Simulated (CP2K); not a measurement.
**A self-consistent single point of CaTiF₆ (P1, 8 atoms in the cell) with CP2K**

Computed with CP2K with LDA (Pade form), GPW, DZVP-MOLOPT-SR-GTH basis, GTH-PADE potentials (GTH_POTENTIALS).

Input:

```
&GLOBAL
  PROJECT calc
  RUN_TYPE ENERGY_FORCE
  PRINT_LEVEL MEDIUM
&END GLOBAL
&FORCE_EVAL
  METHOD Quickstep
  STRESS_TENSOR ANALYTICAL
  &DFT
    BASIS_SET_FILE_NAME BASIS_MOLOPT
    POTENTIAL_FILE_NAME GTH_POTENTIALS
    &QS
      METHOD GPW
      EPS_DEFAULT 1E-10
    &END QS
    &MGRID
      CUTOFF 600
      REL_CUTOFF 60
      NGRIDS 5
    &END MGRID
    &SCF
      SCF_GUESS ATOMIC
      EPS_SCF 1E-6
      MAX_SCF 100
      ADDED_MOS 11
      &DIAGONALIZATION
        ALGORITHM STANDARD
      &END DIAGONALIZATION
      &MIXING
        METHOD BROYDEN_MIXING
        ALPHA 0.4
        NBUFFER 8
      &END MIXING
    &END SCF
    &KPOINTS
      SCHEME MONKHORST-PACK 4 4 4
    &END KPOINTS
    &XC
      &XC_FUNCTIONAL PADE
      &END XC_FUNCTIONAL
    &END XC
    &PRINT
      &MO
        EIGENVALUES T
        OCCUPATION_NUMBERS T
        NDIGITS 8
        FILENAME mo
        &EACH
          QS_SCF 0
        &END EACH
        ADD_LAST NUMERIC
      &END MO
      &MULLIKEN ON
      &END MULLIKEN
    &END PRINT
  &END DFT
  &SUBSYS
    &CELL
      ABC 5.75357200 5.75357213 5.75357179
      ALPHA_BETA_GAMMA 57.89942772 57.89943427 57.89943639
      PERIODIC XYZ
    &END CELL
    &COORD
      SCALED
      Ca       0.50194000     0.48876800     0.49498900
      Ti       0.00133800    -0.00256300     0.00408400
      F        0.30277000     0.77834000     0.14589200
      F        0.68396000     0.22186300     0.86388300
      F        0.13419500     0.33529600     0.75516200
      F        0.86963600     0.67527300     0.23222700
      F        0.77058100     0.13470100     0.32098700
      F        0.23558000     0.86832200     0.68277500
    &END COORD
    &KIND Ca
      BASIS_SET DZVP-MOLOPT-SR-GTH
      POTENTIAL GTH-PADE-q10
    &END KIND
    &KIND Ti
      BASIS_SET DZVP-MOLOPT-SR-GTH
      POTENTIAL GTH-PADE-q12
    &END KIND
    &KIND F
      BASIS_SET DZVP-MOLOPT-SR-GTH
      POTENTIAL GTH-PADE-q7
    &END KIND
  &END SUBSYS
  &PRINT
    &FORCES ON
    &END FORCES
    &STRESS_TENSOR ON
    &END STRESS_TENSOR
  &END PRINT
&END FORCE_EVAL
```

Log, with long lists cut:

```
 GLOBAL| Method name                                                        CP2K
 GLOBAL| Project name                                                       calc
 GLOBAL| Run type                                                   ENERGY_FORCE

 CELL| Volume [angstrom^3]:                                           128.185383
 CELL| Vector a [angstrom]:       5.754     0.000     0.000   |a| =     5.753572
 CELL| Vector b [angstrom]:       3.057     4.874     0.000   |b| =     5.753572
 CELL| Vector c [angstrom]:       3.057     1.691     4.571   |c| =     5.753572
 CELL| Angle (b,c), alpha [degree]:                                    57.899428
 CELL| Angle (a,c), beta  [degree]:                                    57.899434
 CELL| Angle (a,b), gamma [degree]:                                    57.899436
 CELL| Numerically orthorhombic:                                              NO
 CELL| Periodicity                                                           XYZ

 DFT| Spin restricted Kohn-Sham (RKS) calculation                            RKS
 DFT| Multiplicity                                                             1
 DFT| Number of spin states                                                    1
 DFT| Charge                                                                   0
 DFT| XC density smoothing                                                  NONE
 DFT| XC derivatives                                                          PW

 QS| Method:                                                                 GPW
 QS| Density plane wave grid type                        NON-SPHERICAL FULLSPACE
 QS| Number of grid levels:                                                    5
 QS| Density cutoff [a.u.]:                                                300.0
 QS| Multi grid cutoff [a.u.]: 1) grid level                               300.0
   [... lines left out ...]
 BRILLOUIN| Wavefunction type                                            COMPLEX
 BRILLOUIN| List of Kpoints [2 Pi/Bohr]                                       32
 BRILLOUIN| Number           Weight            X              Y              Z
 BRILLOUIN|     1           0.03125       -0.37500       -0.37500       -0.37500
 BRILLOUIN|     2           0.03125       -0.37500       -0.37500       -0.12500
 BRILLOUIN|     3           0.03125       -0.37500       -0.37500        0.12500
   [... 29 lines left out ...]
 *******************************************************************************

 Extrapolation method: initial_guess

 Re-scaling the density matrix to get the right number of electrons
                  # Electrons              Trace(P)               Scaling factor
                           64                64.000                        1.000

 Number of electrons:                                                         64
 Number of occupied orbitals:                                                 32
 Number of molecular orbitals:                                                43

 Number of orbital functions:                                                118
 Number of independent orbital functions:                                    118
 SCF WAVEFUNCTION OPTIMIZATION

  Step     Update method      Time    Convergence         Total energy    Change
     1 NoMix/Diag. 0.40E+00      -     2.03070014      -240.5298356775 -2.41E+02
     2 Broy./Diag. 0.40E+00      -     0.24021950      -236.7575846264  3.77E+00
     3 Broy./Diag. 0.40E+00      -     0.08783800      -242.0958115944 -5.34E+00
     4 Broy./Diag. 0.40E+00      -     0.03536589      -240.7789949655  1.32E+00
     5 Broy./Diag. 0.40E+00      -     0.00846290      -240.8128653373 -3.39E-02
     6 Broy./Diag. 0.40E+00      -     0.00564385      -240.7229202909  8.99E-02
     7 Broy./Diag. 0.40E+00      -     0.00112620      -240.7240208891 -1.10E-03
     8 Broy./Diag. 0.40E+00      -     0.00012323      -240.7227665133  1.25E-03
     9 Broy./Diag. 0.40E+00      -     0.00028795      -240.7214733261  1.29E-03
    10 Broy./Diag. 0.40E+00      -     0.00008678      -240.7231629308 -1.69E-03
    11 Broy./Diag. 0.40E+00      -     0.00000637      -240.7230101669  1.53E-04
    12 Broy./Diag. 0.40E+00      -     0.00000125      -240.7230099629  2.04E-07
    13 Broy./Diag. 0.40E+00      -     0.00000043      -240.7230098845  7.84E-08
  *** SCF run converged in    13 steps ***

  Electronic density on regular grids:        -63.9999999874        0.0000000126
  Core density on regular grids:               63.9999999985       -0.0000000015
  Total charge density on r-space grids:        0.0000000111
  Total charge density g-space grids:           0.0000000111

  Overlap energy of the core charge distribution:               0.00000000000011
  Self energy of the core charge distribution:               -558.75745425318655
  Core Hamiltonian energy:                                    151.00700146766550
  Hartree energy:                                             206.63469828838089
  Exchange-correlation energy:                                -39.60725538734486

  Total energy:                                              -240.72300988448487

                     Mulliken Population Analysis

 #  Atom  Element  Kind  Atomic population                           Net charge
       1     Ca       1          8.691268                              1.308732
       2     Ti       2         10.702723                              1.297277
       3     F        3          7.409755                             -0.409755
       4     F        3          7.442807                             -0.442807
       5     F        3          7.459550                             -0.459550
       6     F        3          7.432805                             -0.432805
       7     F        3          7.432849                             -0.432849
       8     F        3          7.428243                             -0.428243
 # Total charge                             64.000000                 -0.000000

 ENERGY| Total FORCE_EVAL ( QS ) energy [hartree]           -240.723008857471712

 FORCES| Atomic forces [hartree/bohr]
 FORCES|   Atom     x               y               z               |f|
 FORCES|      1  9.53755293E-03  1.08647988E-02  5.69200868E-03   1.55373013E-02
 FORCES|      2 -1.34612198E-02  4.97089357E-03 -1.58010554E-02   2.13444975E-02
 FORCES|      3  2.55547019E-03  2.01534145E-03 -2.60122673E-03   4.16634247E-03
 FORCES|      4  1.06572376E-02 -6.93314976E-03  4.19701260E-03   1.33888085E-02
 FORCES|      5 -1.44093655E-02 -1.68522691E-02  2.05385797E-02   3.02235346E-02
 FORCES|      6  5.08400847E-03  1.21114566E-02 -1.05240909E-02   1.68312510E-02
 FORCES|      7  1.33269118E-04 -9.63523827E-03 -1.23589522E-02   1.56716074E-02
 FORCES|      8 -1.45667792E-03  3.37765949E-03  1.13745800E-02   1.19545625E-02
 FORCES| Sum    -1.35972494E-03 -8.05072547E-05  5.16855710E-04
 FORCES| Total atomic force                                       1.45687101E-03

 STRESS| Analytical stress tensor [bar]
 STRESS|                        x                   y                   z
 STRESS|      x       -3.57078266710E+04  -1.04179790766E+04   1.03343713900E+04
 STRESS|      y       -1.04179790766E+04  -4.78433215037E+04   9.97390544926E+03
 STRESS|      z        1.03343713900E+04   9.97390544926E+03  -5.61771876465E+04
 STRESS| 1/3 Trace                                            -4.65761119404E+04
```

The run converged in 13 iterations.

The starting cell comes from a database of computed structures (which also holds hypothetical and non-ambient phases and stackings), without a prior relaxation at this level. Its atoms were displaced at random from the sites of space group no. 148. Values carry the incompleteness of an atom-centred basis. With a pressure of about -5 GPa the cell is away from its equilibrium volume at this level. Forces in this geometry exceed 1 eV/Å.

Cost on one core of a shared machine: roughly 40 s.
